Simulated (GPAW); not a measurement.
# Core-hole calculation of the N K edge in wurtzite (AlN)₁₋ₓ(InN)ₓ at x = 0.25, part 2 of 3

Aim: the N K edge in wurtzite (AlN)₁₋ₓ(InN)ₓ at x = 0.25, one member of a composition series.

GPAW 26.7.0; X-ray absorption from dipole matrix elements to empty bands, plane-wave PAW LDA.

So far. Step 3 (Ground state of the crystal): The mesh shows a gap of 2.58 eV. The excited electron is kept all the same, so that all members of the series, with or without a gap, are treated alike.

### Step 5. Spectrum with XCH, N atom 2

The holes are 5.2 Å apart. In GPAW the data set carries the hole's charge, so charge=0 means a charged cell and charge=-1 a neutral one. The excited electron is kept in the cell, where it fills the lowest empty states and screens the hole. After the field has converged, empty bands are computed with the density fixed and the dipole matrix elements are summed.

The absorber has 1 Al at 1.88 Å, 2 Al at 1.89 Å and 1 In at 2.13 Å (distorted tetrahedral).

Input file xas.py:

```python
import numpy as np
from ase import Atoms
from ase.parallel import parprint, paropen
from gpaw import GPAW, PW, FermiDirac, Mixer, MixerDif, setup_paths
from gpaw.test import gen
setup_paths.insert(0, '.')
gen('N', name='fch1s', xcname='LDA', corehole=(1, 0, 1), write_xml=True)
from gpaw.mpi import world
world.barrier()

atoms = Atoms('AlNAlNAlNInNAlNAlNInNAlN',
    cell=[[6.4405, 0, 0],
     [0, 5.577637, 0],
     [0, 0, 5.16225]],
    scaled_positions=[[0.0003323, 0.0038996, 0.9996229],
     [0.0203885, 0.3194661, 0.1332675],
     [0.9987877, 0.3291905, 0.4999235],
     [0.9788535, 0.0134749, 0.6328192],
     [0.2497317, 0.4883559, 0.9988524],
     [0.2498406, 0.825228, 0.0801241],
     [0.2495491, 0.8305843, 0.5024217],
     [0.2495306, 0.46578, 0.6310457],
     [0.499163, 0.003952, 0.999657],
     [0.4791331, 0.319519, 0.1331265],
     [0.5000943, 0.3291729, 0.4997871],
     [0.5200794, 0.0135158, 0.6327906],
     [0.7497601, 0.5025589, 0.002924],
     [0.7496845, 0.8672661, 0.1314316],
     [0.7494786, 0.8445473, 0.4990942],
     [0.749384, 0.5077539, 0.5811353]],
    pbc=True)
atoms.calc = calc = GPAW(legacy_gpaw=True, mode=PW(500, force_complex_dtype=True), xc='LDA', setups={1: 'fch1s'},
    kpts={'size': (3, 3, 3), 'gamma': True}, occupations=FermiDirac(0.04),
    charge=-1, mixer=Mixer(0.1, 5, 50), maxiter=150,
    convergence={'density': 0.0001, 'eigenstates': 1e-6}, txt='scf.txt')
energy = atoms.get_potential_energy() + calc.get_reference_energy()
ef = calc.get_fermi_level()
out = dict(energy=energy, fermi=ef, forces=atoms.get_forces().tolist())
parprint(f'all-electron energy {energy:.4f} eV, Fermi level {ef:.4f} eV')
ev = np.array([[calc.get_eigenvalues(k, s) for k in range(len(calc.get_ibz_k_points()))] for s in range(calc.get_number_of_spins())])
out['homo'], out['lumo'], out['counts'] = ev[ev < ef].max(), ev[ev > ef].min(), sorted(set((ev < ef).sum((0, 2)).tolist()))
out['filled'] = (ev[:, 0] < ef).sum(1).tolist()

from ase.units import Ha
from gpaw.xas import dipole_matrix_elements
nb = int(calc.get_number_of_electrons() / 2) + 97
top, nb = nb, nb + 8 + nb // 12
nscf = calc.fixed_density(kpts={'size': (4, 4, 4), 'gamma': True}, nbands=nb,
    convergence={'bands': top, 'eigenstates': 5e-3}, maxiter=60, txt='nscf.txt')
cell = atoms.cell.array
ops = [cell.T @ U.T @ np.linalg.inv(cell.T) for U in nscf.wfs.kd.symmetry.op_scc]
filled = [42]  # bands filled in the ground state, by spin
E = np.arange(-6, 30, 0.1)
fwhm = np.interp(E, [4, 25], [0.9, 3.5])
Y, X, zero, highest = 0, 0, 1e9, 1e9
for spin in range(nscf.get_number_of_spins()):
    wfs = nscf.wfs
    mine = wfs.bd.get_slice()  # this rank's bands
    A = dipole_matrix_elements(wfs.setups[1])
    eps = np.zeros((wfs.kd.nibzkpts, nb))
    d = np.zeros((3, A.shape[1], wfs.kd.nibzkpts, nb), complex)
    for kpt in wfs.kpt_u:
        if kpt.s == spin and 1 in kpt.P_ani:
            eps[kpt.k, mine] = kpt.eps_n * Ha
            d[:, :, kpt.k, mine] = (kpt.weight * wfs.nspins / 2) ** 0.5 * np.inner(A, kpt.P_ani[1])
    world.sum(eps)
    world.sum(d)
    T = np.einsum('amkn,bmkn->abkn', d, d.conj()).real
    T = sum(np.einsum('ai,ijkn,bj->abkn', R, T, R) for R in ops) / len(ops)
    empty = np.ones_like(eps, bool) & (np.arange(nb) >= filled[spin])
    zero, highest = min(zero, eps[empty].min()), min(highest, eps[:, top - 1].min())
    lines = [(eps, T, empty)] if spin == 0 else lines + [(eps, T, empty)]
for eps, T, empty in lines:
    f = np.einsum('aakn->akn', T).reshape(3, -1)
    x = eps.ravel() - zero
    w = np.interp(x, E, fwhm) / 2.35482
    g = np.exp(-0.5 * ((E[:, None] - x) / w) ** 2) / (w * (2 * np.pi) ** 0.5)
    Y = Y + (f * empty.ravel()) @ g.T
    X = X + (f * ~empty.ravel()) @ g.T
out.update(E=E.round(2).tolist(), xas=Y.tolist(), xes=X.tolist(), zero=zero, valid=highest - zero, nk=len(eps), nb=nb)
for i in range(0, len(E), 10):
    parprint(f'{E[i]:7.2f}', *(f'{v:10.3e}' for v in Y[:, i]))
import json
with paropen('out.json', 'w') as f:
    json.dump(out, f)
```

Command:

```sh
> OMP_NUM_THREADS=1 mpirun -n 4 gpaw python xas.py
```

Numbers of over 12 decimals in the logs are rounded to 6 here.

The log of the run:

```text
Input parameters:
  charge: -1
  convergence: {density: 0.0001,
                eigenstates: 1e-06}
  kpts: {gamma: True,
         size: (3, 3, 3)}
  maxiter: 150
  mixer: {backend: pulay,
          beta: 0.1,
          method: separate,
          nmaxold: 5,
          weight: 50}
  mode: {ecut: 500.0,
         force_complex_dtype: True,
         name: pw}
  occupations: {fixmagmom: False,
                name: fermi-dirac,
                width: 0.04}
  setups: {1: fch1s}

Initialize ...

[... PAW data sets ...]

Reference energy: -370489.363988  # eV

Spin-paired calculation

[... convergence settings ...]
Symmetries present (total): 1
  [... symmetry matrices ...]

27 k-points: 3 x 3 x 3 Monkhorst-Pack grid
14 k-points in the irreducible part of the Brillouin zone
       k-points in crystal coordinates                weights
   0:     0.00000000    0.00000000    0.00000000          1/27
   1:     0.00000000    0.00000000    0.33333333          2/27
   2:     0.00000000    0.33333333   -0.33333333          2/27
   3:     0.00000000    0.33333333    0.00000000          2/27
   4:     0.00000000    0.33333333    0.33333333          2/27
   5:     0.33333333   -0.33333333   -0.33333333          2/27
   6:     0.33333333   -0.33333333    0.00000000          2/27
   7:     0.33333333   -0.33333333    0.33333333          2/27
   8:     0.33333333    0.00000000   -0.33333333          2/27
   9:     0.33333333    0.00000000    0.00000000          2/27
          ...
  13:     0.33333333    0.33333333    0.33333333          2/27

Wave functions: Plane wave expansion
  Cutoff energy: 500.000 eV
  Number of coefficients (min, max): 4705, 4717
  Pulay-stress correction: 0.000000 eV/Ang^3 (de/decut=0.000000)
  Using FFTW library
  Wavefunction extrapolation:
    Improved wavefunction reuse through dual PAW basis

Occupation numbers: Fermi-Dirac:
  width: 0.0400  # eV

Eigensolver
   Davidson(niter=2)

Densities:
  Coarse grid: 35*30*27 grid
  Fine grid: 70*60*54 grid
  Total Charge: 0.000000

Density mixing:
  Method: separate
  Backend: pulay
  Linear mixing parameter: 0.1
  old densities: 5
  Width of damping distribution: 1.1
  Damping of long wavelength oscillations: 50

[... Hamiltonian set-up ...]
Number of atoms: 16
Number of atomic orbitals: 74
Number of bands in calculation: 55
Number of valence electrons: 85
Bands to converge: occupied

... initialized

Initializing position-dependent things.

Density initialized from atomic densities
Creating initial wave functions:
  55 bands from LCAO basis set

Positions:
   0 Al     0.002140    0.021751    5.160303    ( 0.0000,  0.0000,  0.0000)
   1 N      0.131312    1.781866    0.687960    ( 0.0000,  0.0000,  0.0000)
   2 Al     6.432692    1.836105    2.580730    ( 0.0000,  0.0000,  0.0000)
   3 N      6.304306    0.075158    3.266771    ( 0.0000,  0.0000,  0.0000)
   4 Al     1.608397    2.723872    5.156326    ( 0.0000,  0.0000,  0.0000)
   5 N      1.609098    4.602822    0.413621    ( 0.0000,  0.0000,  0.0000)
   6 In     1.607221    4.632698    2.593626    ( 0.0000,  0.0000,  0.0000)
[...]
13 N      4.828343    4.837295    0.678483    ( 0.0000,  0.0000,  0.0000)
  14 Al     4.827017    4.710578    2.576449    ( 0.0000,  0.0000,  0.0000)
  15 N      4.826408    2.832067    2.999966    ( 0.0000,  0.0000,  0.0000)

Unit cell:
           periodic     x           y           z      points  spacing
  1. axis:    yes    6.440500    0.000000    0.000000    35     0.1840
  2. axis:    yes    0.000000    5.577637    0.000000    30     0.1859
  3. axis:    yes    0.000000    0.000000    5.162250    27     0.1912

  Lengths:   6.440500   5.577637   5.162250
  Angles:   90.000000  90.000000  90.000000

Effective grid spacing dv^(1/3) = 0.1870

iter:   1  -152.926077
iter:   2  -143.829672   -1.06  -0.71
iter:   3  -133.381599   -0.42  -0.81
iter:   4  -133.229443   -1.93  -1.19
iter:   5  -133.033381   -2.17  -1.28
iter:   6  -132.966152   -1.83  -1.85
iter:   7  -132.886068   -2.64  -1.95
iter:   8  -132.883698   -3.84  -2.40
iter:   9  -132.882425c  -4.20  -2.57
iter:  10  -132.881391c  -4.20  -2.72
iter:  11  -132.881294c  -5.19  -3.12
iter:  12  -132.881228c  -5.64  -3.22
iter:  13  -132.881198c  -6.62c -3.31
iter:  14  -132.881164c  -6.03c -3.45
iter:  15  -132.881159c  -6.98c -3.97
iter:  16  -132.881158c  -7.67c -4.08c

Converged after 16 iterations.

Dipole moment: (-0.834798, -3.200043, -7.535692) |e|*Ang

Energy contributions relative to reference atoms: (reference = -370489.363988)

Kinetic:       +138.841864
Potential:     -120.857917
External:        +0.000000
XC:            -150.263188
Entropy (-ST):   -0.016888
Local:           -0.593474
SIC:             +0.000000
--------------------------
Free energy:   -132.889602
Extrapolated:  -132.881158

Showing only first 2 kpts
 Kpt  Band  Eigenvalues  Occupancy
  0    40      5.88023    2.00000
  0    41      6.00475    2.00000
  0    42      8.26639    2.00000
  0    43     10.44759    0.00002

  1    40      5.70493    2.00000
  1    41      5.86349    2.00000
  1    42      9.60439    1.99988
[...]
Fermi level: 9.99290

No gap
No difference between direct/indirect transitions

Forces in eV/Ang:
  0 Al   -0.34191   -1.02805   -0.34631
  1 N     1.65449   -1.05179    0.89554
  2 Al   -0.24658    0.16833    0.95246
  3 N    -0.01375    0.62770   -0.00949
  4 Al    0.70298    0.50746   -0.32184
  5 N    -0.32514   -0.01176   -0.14372
  6 In    0.20441    0.05928    0.06100
[...]
13 N     0.26207    0.94403    0.21525
 14 Al   -0.20181   -0.12302   -0.00938
 15 N     0.24575   -0.08273   -0.93087
Scalar-relativistic atomic LDA calculation for N (Nitrogen, Z=7)
Core hole in 1s state (1s occupation: 1.0)
300 radial gridpoints.
|------------------------------------------------|
|------------------------------------------------|
[... the atom generator's iteration count ...]

Energy contributions:
-------------------------
Kinetic:      +38.530757
XC:            -4.452581
Potential:    -72.816894
-------------------------
Total:        -38.738717

state      eigenvalue         ekin         rmax
-----------------------------------------------
1s^1.0 :   -16.643762    23.347388        0.145
2s^2.0 :    -1.332146     3.154276        0.915
2p^3.0 :    -0.925852     2.958273        0.782
-----------------------------------------------
(units: Bohr and Hartree)

Generating PAW setup
Kinetic energy of the core from tauc = 23.362075
Cutoffs:
rc(s)=1.140
rc(p)=1.000
rc(d)=1.090
rc(vbar)=1.120
rc(comp)=1.090
rc(nct)=1.140

Kinetic energy of the core states: 23.347388
Charge: 1.0
Core electrons: 1.0
Valence electrons: 5.0
Pseudo-core charge: 0.003881
Shape function alpha=8.417
Pseudo-electron charge 4.904142
state    eigenvalue         norm
--------------------------------
2s(2) :    -1.332146     1.098259
*s    :    -0.332146
2p(3) :    -0.925852     0.901248
*p    :     0.074148
*d    :     0.000000
--------------------------------

Diagonalizing with gridspacing h=0.050

state   all-electron     PAW
-------------------------------
2s:      -1.332146    -1.333594
2p:      -0.925852    -0.929974
*d:                   -0.063788
*f:                   -0.013854
-------------------------------
all-electron energy -370622.2451 eV, Fermi level 9.9929 eV
[...]
27.00  8.787e-05  9.533e-05  8.062e-05
  28.00  9.452e-05  8.745e-05  7.451e-05
  29.00  9.958e-05  8.082e-05  7.220e-05
```

Elapsed: 2.4 min, on 4 MPI ranks of Arm Neoverse V1, shared host; peak memory 0.49 GiB; 9.7 min of CPU time.

The N K spectrum, N atom 2, excited-electron core hole (neutral cell) (energy from the bottom of the conduction band, which holds the excited electron; intensity scaled to a mean of 1 over the first 20 eV):

```
E (eV)  isotropic  ε ∥ x  ε ∥ y  ε ∥ z
  -2.0       0.00   0.00   0.00   0.00
  -1.4       0.00   0.00   0.00   0.00
  -0.8       0.00   0.00   0.00   0.00
  -0.2       0.01   0.01   0.00   0.00
   0.4       0.05   0.09   0.04   0.02
   1.0       0.25   0.41   0.18   0.15
   1.6       0.75   1.18   0.62   0.45
   2.2       1.12   1.52   1.00   0.83
   2.8       1.06   0.99   1.02   1.18
   3.4       1.44   1.52   1.42   1.39
   4.0       1.62   1.89   1.75   1.21
   4.6       1.54   1.60   1.84   1.17
   5.2       1.71   1.59   1.99   1.55
   5.8       1.89   1.53   2.17   1.98
   6.4       1.93   1.55   2.02   2.22
   7.0       1.71   1.42   1.61   2.09
   7.6       1.80   1.53   1.62   2.26
   8.2       1.84   1.67   1.68   2.19
   8.8       1.59   1.58   1.49   1.70
   9.4       1.28   1.40   1.25   1.18
  10.0       1.06   1.30   1.06   0.81
  10.6       0.93   1.23   0.91   0.64
  11.2       0.83   1.09   0.77   0.63
  11.8       0.73   0.90   0.63   0.67
  12.4       0.62   0.70   0.52   0.64
  13.0       0.50   0.52   0.43   0.55
  13.6       0.42   0.41   0.39   0.48
  14.2       0.41   0.37   0.41   0.46
  14.8       0.43   0.37   0.45   0.47
  15.4       0.46   0.39   0.48   0.50
  16.0       0.50   0.41   0.51   0.57
  16.6       0.55   0.44   0.56   0.67
  17.2       0.64   0.48   0.64   0.78
  17.8       0.74   0.56   0.75   0.89
  18.4       0.83   0.66   0.86   0.97
  19.0       0.91   0.74   0.96   1.01
  19.6       0.96   0.81   1.05   1.02
  20.2       1.00   0.85   1.13   1.02
  20.8       1.05   0.89   1.21   1.05
  21.4       1.10   0.93   1.25   1.11
  22.0       1.13   0.96   1.25   1.18
  22.6       1.14   0.97   1.21   1.24
  23.2       1.12   0.95   1.15   1.26
  23.8       1.07   0.89   1.08   1.22
  24.4       0.99   0.83   1.02   1.12
  25.0       0.90   0.76   0.95   0.99
  25.6       0.82   0.71   0.90   0.86
```

Main maxima below 24 eV (height): 2.2 eV (1.12), 3.9 eV (1.62), 6.2 eV (1.97), 8.0 eV (1.87) and 22.5 eV (1.14). A K edge sees empty p states on the absorber.

The total-energy difference is 402.44 eV. One term is added: -7.76 eV, since the hole is spin-paired here and a spin-polarised one costs that much less in the free atom (computed apart). The photon energy is then 394.69 eV. The functional leaves an error in such absolute values: in the free atom LDA prices this hole 3.5 eV below PBE (computed apart), and PBE is itself good to a few eV.

### Step 6. Reference energy of the cell

The absorbing element, whose data set is made anew, changes for the next run, so it gets a reference energy of its own.

Input file scf.py:

```python
import numpy as np
from ase import Atoms
from ase.parallel import parprint, paropen
from gpaw import GPAW, PW, FermiDirac, Mixer, MixerDif, setup_paths
from gpaw.test import gen
setup_paths.insert(0, '.')
gen('Al', name='nch1s', xcname='LDA', corehole=(1, 0, 0), write_xml=True)
from gpaw.mpi import world
world.barrier()

atoms = Atoms('AlNAlNAlNInNAlNAlNInNAlN',
    cell=[[6.4405, 0, 0],
     [0, 5.577637, 0],
     [0, 0, 5.16225]],
    scaled_positions=[[0.0003323, 0.0038996, 0.9996229],
     [0.0203885, 0.3194661, 0.1332675],
     [0.9987877, 0.3291905, 0.4999235],
     [0.9788535, 0.0134749, 0.6328192],
     [0.2497317, 0.4883559, 0.9988524],
     [0.2498406, 0.825228, 0.0801241],
     [0.2495491, 0.8305843, 0.5024217],
     [0.2495306, 0.46578, 0.6310457],
     [0.499163, 0.003952, 0.999657],
     [0.4791331, 0.319519, 0.1331265],
     [0.5000943, 0.3291729, 0.4997871],
     [0.5200794, 0.0135158, 0.6327906],
     [0.7497601, 0.5025589, 0.002924],
     [0.7496845, 0.8672661, 0.1314316],
     [0.7494786, 0.8445473, 0.4990942],
     [0.749384, 0.5077539, 0.5811353]],
    pbc=True)
atoms.calc = calc = GPAW(legacy_gpaw=True, mode=PW(500, force_complex_dtype=True), xc='LDA', setups={0: 'nch1s'},
    kpts={'size': (3, 3, 3), 'gamma': True}, occupations=FermiDirac(0.02),
    charge=0, mixer=Mixer(0.1, 5, 50), maxiter=150,
    convergence={'density': 0.0001, 'eigenstates': 1e-6}, txt='scf.txt')
energy = atoms.get_potential_energy() + calc.get_reference_energy()
ef = calc.get_fermi_level()
out = dict(energy=energy, fermi=ef, forces=atoms.get_forces().tolist())
parprint(f'all-electron energy {energy:.4f} eV, Fermi level {ef:.4f} eV')
ev = np.array([[calc.get_eigenvalues(k, s) for k in range(len(calc.get_ibz_k_points()))] for s in range(calc.get_number_of_spins())])
out['homo'], out['lumo'], out['counts'] = ev[ev < ef].max(), ev[ev > ef].min(), sorted(set((ev < ef).sum((0, 2)).tolist()))
out['filled'] = (ev[:, 0] < ef).sum(1).tolist()
import json
with paropen('out.json', 'w') as f:
    json.dump(out, f)
```

Command:

```sh
> OMP_NUM_THREADS=1 mpirun -n 4 gpaw python scf.py
```

The log of the run:

```text
Input parameters:
  convergence: {density: 0.0001,
                eigenstates: 1e-06}
  kpts: {gamma: True,
         size: (3, 3, 3)}
  maxiter: 150
  mixer: {backend: pulay,
          beta: 0.1,
          method: separate,
          nmaxold: 5,
          weight: 50}
  mode: {ecut: 500.0,
         force_complex_dtype: True,
         name: pw}
  occupations: {fixmagmom: False,
                name: fermi-dirac,
[...]
3s(2) :    -0.287726     1.053448
*s    :     0.712274
3p(1) :    -0.102289     0.999482
*p    :     0.897711
*d    :     0.000000
--------------------------------

Diagonalizing with gridspacing h=0.050

state   all-electron     PAW
-------------------------------
3s:      -0.287726    -0.287811
3p:      -0.102289    -0.102345
*d:                    0.027274
*f:                    0.064816
-------------------------------
all-electron energy -371024.6900 eV, Fermi level 7.1946 eV
[key lines of the parts left out:]
Converged after 18 iterations.
Dipole moment: (0.273665, -3.016875, -7.430386) |e|*Ang
Free energy:   -118.585773
Fermi level: 7.19459
```

It took 38 s on 4 MPI ranks; peak memory 0.28 GiB; 2.5 min of CPU time.

Reference energy: -371024.690 eV with the cores included.

[end of part 2 of 3]

[Banner, clock and machine lines of the logs are left out without a mark of their own.]

[Logs are printed without paths, hosts, clocks, repeated set-up lines and the standing remarks that a program may print on its own settings, such as how far it seeks lower states.]

[Hosts, paths, dates, database ids (printed as entryN), source tags and the programs' standing remarks are cut or masked in the printed files.]

[Lists of maxima count a maximum above −3 eV only where it reaches 4 % of the highest in the window and stands out from its surroundings by 2 % of it (1.5 % where it reaches 55 %); shoulders and weaker maxima are passed over, and of the rest the first, up to two pre-edge ones and the few strongest are named.]
